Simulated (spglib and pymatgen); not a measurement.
```yaml
crystal:
  lattice:
    - [6.10878, -3.43106, 0.00000]
    - [6.10878, 3.43106, 0.00000]
    - [-5.52278, 0.00000, 6.31624]
  atoms:
    - { symbol: Nb, position: [0.21920, 0.78080, 0.00000] }
    - { symbol: Nb, position: [0.78080, 0.21920, 0.00000] }
    - { symbol: Cl, position: [0.31875, 0.31875, 0.84492] }
    - { symbol: Cl, position: [0.68125, 0.68125, 0.15508] }
    - { symbol: Cl, position: [0.20832, 0.20832, 0.17800] }
    - { symbol: Cl, position: [0.79168, 0.79168, 0.82200] }
    - { symbol: Cl, position: [0.77943, 0.26797, 0.29720] }
    - { symbol: Cl, position: [0.22057, 0.73203, 0.70280] }
    - { symbol: Cl, position: [0.73203, 0.22057, 0.70280] }
    - { symbol: Cl, position: [0.26797, 0.77943, 0.29720] }
```

Q: Give the reciprocal lattice vectors (with 2π) and the volume of the Brillouin zone.

A: rows in 1/Å:
```
 0.5143  -0.9156   0.4497
 0.5143   0.9156   0.4497
 0.0000   0.0000   0.9948
```

Zone volume 0.9368 Å⁻³.

Q: Reduce the Γ-centred 4×4×4 Monkhorst–Pack mesh by symmetry and time reversal: how many points are left?

A: 24 of 64.

The structure is the DFT-relaxed one (GGA, GGA+U or r2SCAN) of Materials Project entry mp-31040. Worked out with spglib and pymatgen to 0.01 Å.
